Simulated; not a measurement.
Relaxation of Zn2(CH3)2 (start arrangement: linear). Method: PBE0-D3(BJ)/def2-TZVP, restricted as run.

Input for the program:
```yaml
crystal:
  periodic: [false, false, false]
  atoms:
    - { symbol: Zn, position_ang: [0.0, 0.0, -1.22] }
    - { symbol: Zn, position_ang: [0.0, 0.0, 1.22] }
    - { symbol: C, position_ang: [0.0, 0.0, -3.2] }
    - { symbol: H, position_ang: [1.0275, 0.0, -3.5638] }
    - { symbol: H, position_ang: [-0.5137, -0.8898, -3.5638] }
    - { symbol: H, position_ang: [-0.5137, 0.8898, -3.5638] }
    - { symbol: C, position_ang: [0.0, 0.0, 3.2] }
    - { symbol: H, position_ang: [-1.0275, 0.0, 3.5638] }
    - { symbol: H, position_ang: [0.5137, -0.8898, 3.5638] }
    - { symbol: H, position_ang: [0.5137, 0.8898, 3.5638] }
basis:
  gaussian: { orbitals: def2-TZVP }
hamiltonian:
  xc: pbe0
  dispersion: d3bj
magnetization:
  spin_polarized: false
relax:
  f_tol: 0.004
  max_steps: 150
  escape_saddle: false
```

Output:

```
[...]
integrals: 0.15 GiB planned
1706 factors; their error is unknown
mean field: 1.33 GiB planned
mean field evaluation 1: about -98980.7772 eV, gradient 8.7e1 eV
mean field evaluation 2: about -98962.8821 eV, gradient 1.3e2 eV
mean field evaluation 4: about -98995.7363 eV, gradient 1.0e1 eV
mean field evaluation 8: about -98995.8826 eV, gradient 1.5e-2 eV
mean field evaluation 16: about -98996.0384 eV, gradient 4.2e-5 eV
mean field -98996.03839046 eV, -3638.0373089245 hartree, gradient 4.0e-5 eV, S^2 0.000000; 0 other end points of the search recorded, 0 dependent functions left out
the calculation of the forces begins
reference -98996.03842587 eV, -3638.0373102259 hartree; 39, 39 occupied and 155, 155 virtual orbitals, 1706 factors
relax step   1: F+E_penalty+E_count = -98996.18011680 eV  Δ(F+E_penalty+E_count) = +0.000e0 eV  max|allowed force component| = 4.839e-1 eV/Å  Δτ_max = 0.0000 Å  (30 SCF iters, accepted)
these checks for a lower state are left out or cut short: starts, cluster_reference, orbital_swaps, neighbouring_geometries, increment
integrals: 0.15 GiB planned
1706 factors; their error is unknown
mean field: 1.33 GiB planned
mean field -98996.04895636 eV, -3638.0376972142 hartree, gradient 8.3e-6 eV, S^2 0.000000; 0 other end points of the search recorded, 0 dependent functions left out
the calculation of the forces begins
reference -98996.04899187 eV, -3638.0376985192 hartree; 39, 39 occupied and 155, 155 virtual orbitals, 1706 factors
relax step   2: F+E_penalty+E_count = -98996.19055230 eV  Δ(F+E_penalty+E_count) = -1.044e-2 eV  max|allowed force component| = 2.258e-1 eV/Å  Δτ_max = 0.0158 Å  (33 SCF iters, accepted)
these checks for a lower state are left out or cut short: starts, cluster_reference, orbital_swaps, neighbouring_geometries, increment
integrals: 0.15 GiB planned
1706 factors; their error is unknown
mean field: 1.33 GiB planned
mean field evaluation 32: about -98996.0508 eV, gradient 8.3e-6 eV
mean field -98996.05081935 eV, -3638.0377656778 hartree, gradient 8.3e-6 eV, S^2 0.000000; 0 other end points of the search recorded, 0 dependent functions left out
the calculation of the forces begins
reference -98996.05085490 eV, -3638.0377669842 hartree; 39, 39 occupied and 155, 155 virtual orbitals, 1706 factors
relax step   3: F+E_penalty+E_count = -98996.19253391 eV  Δ(F+E_penalty+E_count) = -1.982e-3 eV  max|allowed force component| = 2.055e-2 eV/Å  Δτ_max = 0.0098 Å  (33 SCF iters, accepted)
these checks for a lower state are left out or cut short: starts, cluster_reference, orbital_swaps, neighbouring_geometries, increment
integrals: 0.15 GiB planned
1706 factors; their error is unknown
mean field: 1.33 GiB planned
mean field -98996.05086239 eV, -3638.0377672594 hartree, gradient 1.5e-5 eV, S^2 0.000000; 0 other end points of the search recorded, 0 dependent functions left out
the calculation of the forces begins
reference -98996.05089794 eV, -3638.0377685658 hartree; 39, 39 occupied and 155, 155 virtual orbitals, 1706 factors
relax step   4: F+E_penalty+E_count = -98996.19255475 eV  Δ(F+E_penalty+E_count) = -2.084e-5 eV  max|allowed force component| = 3.587e-3 eV/Å  Δτ_max = 0.0012 Å  (24 SCF iters, accepted)
integrals: 0.15 GiB planned
1706 factors; their error is unknown
mean field: 1.33 GiB planned
mean field -98996.05086239 eV, -3638.0377672594 hartree, gradient 1.5e-5 eV, S^2 0.000000; 1 other end points of the search recorded, 0 dependent functions left out
the calculation of the forces begins
reference -98996.05089794 eV, -3638.0377685658 hartree; 39, 39 occupied and 155, 155 virtual orbitals, 1706 factors
Total energy: -98996.19259030 eV, -3638.0429756642 hartree
Atom 0 at     0.000013    -0.000000    -1.217805 Å, force    -0.000001    -0.000000    -0.002223 eV/Å
Atom 1 at    -0.000013     0.000000     1.217805 Å, force     0.000001     0.000000     0.002223 eV/Å
Atom 2 at     0.000024     0.000000    -3.186984 Å, force    -0.000011     0.000000     0.002079 eV/Å
Atom 3 at     1.020517    -0.000000    -3.580665 Å, force     0.003587     0.000000    -0.000068 eV/Å
Atom 4 at    -0.510222    -0.883773    -3.580667 Å, force    -0.001787    -0.003088    -0.000056 eV/Å
Atom 5 at    -0.510222     0.883773    -3.580667 Å, force    -0.001787     0.003088    -0.000056 eV/Å
Atom 6 at    -0.000024     0.000000     3.186984 Å, force     0.000011     0.000000    -0.002079 eV/Å
Atom 7 at    -1.020517    -0.000000     3.580665 Å, force    -0.003587    -0.000000     0.000068 eV/Å
Atom 8 at     0.510222    -0.883773     3.580667 Å, force     0.001787    -0.003088     0.000056 eV/Å
Atom 9 at     0.510222     0.883773     3.580667 Å, force     0.001787     0.003088     0.000056 eV/Å
Dipole moment:    -0.000000    -0.000000    -0.000000 e Å
```

Vibrations at the relaxed geometry, end of the output:

```
Atom 2 at     0.000024     0.000000    -3.186984 Å, force    -0.000012    -0.000000     0.002077 eV/Å
Atom 3 at     1.020517     0.000000    -3.580665 Å, force     0.003587    -0.000000    -0.000068 eV/Å
Atom 4 at    -0.510222    -0.883773    -3.580667 Å, force    -0.001786    -0.003088    -0.000056 eV/Å
Atom 5 at    -0.510222     0.883773    -3.580667 Å, force    -0.001786     0.003088    -0.000056 eV/Å
Atom 6 at    -0.000024     0.000000     3.186984 Å, force     0.000012    -0.000000    -0.002077 eV/Å
Atom 7 at    -1.020517     0.000000     3.580665 Å, force    -0.003587     0.000000     0.000068 eV/Å
Atom 8 at     0.510222    -0.883773     3.580667 Å, force     0.001786    -0.003088     0.000056 eV/Å
Atom 9 at     0.510222     0.883773     3.580667 Å, force     0.001786     0.003088     0.000056 eV/Å
Dipole moment:     0.000000     0.000000    -0.000000 e Å
Vibrations: -31.42 69.92 69.92 124.56 124.56 204.49 526.63 543.90 612.20 612.26 630.57 630.62 1179.47 1180.37 1441.66 1441.67 1442.57 1442.57 3034.46 3035.36 3119.82 3119.83 3119.85 3119.86 cm⁻¹, zero-point energy 1.911036 eV
```

Outcome: the network of the start is kept, and the end is three-dimensional, 9 bonds (2 C with 4 neighbours, 2 Zn with 2 neighbours); not proven a minimum (small imaginary modes left: 31i cm⁻¹). Bonds are judged by distance (1.2 times the sum of covalent radii, 1.32 for bridging hydrogen, 1.5 where pieces are held stiffly; atoms across a flat four-ring of two O, N, S or halogen bridges, and doubly bridged s-block atoms, are not joined).
